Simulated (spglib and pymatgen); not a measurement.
```cif
data_Cd2Pt4Sr4
_chemical_formula_sum 'Sr4 Cd2 Pt4'
_space_group_name_H-M_alt 'Immm'
_space_group_IT_number 71
_space_group_name_Hall '-I 2 2'
_cell_length_a 4.56692
_cell_length_b 5.97809
_cell_length_c 9.16249
_cell_angle_alpha 90.000
_cell_angle_beta 90.000
_cell_angle_gamma 90.000
loop_
_atom_site_label
_atom_site_type_symbol
_atom_site_symmetry_multiplicity
_atom_site_Wyckoff_symbol
_atom_site_fract_x
_atom_site_fract_y
_atom_site_fract_z
_atom_site_occupancy
Sr1 Sr 4 j 0.00000 0.50000 0.20049 1
Cd1 Cd 2 a 0.00000 0.00000 0.00000 1
Pt1 Pt 4 h 0.00000 0.22608 0.50000 1
```

Decompose the zone-centre vibrations into irreducible representations and say which are IR or Raman active.

Point group mmm, 5 atoms in the primitive cell, 15 modes. Γ = 2Ag + B1g + B2g + 2B3g + 3B1u + 3B2u + 3B3u. Acoustic: B1u + B2u + B3u. IR active: 2B1u + 2B2u + 2B3u. Raman active: 2Ag + B1g + B2g + 2B3g. Silent: none. (Labels as in phonopy's character tables, standard setting.)

The structure is the DFT-relaxed one (GGA, GGA+U or r2SCAN) of Materials Project entry mp-1068157. By spglib and pymatgen, symprec 0.01 Å.
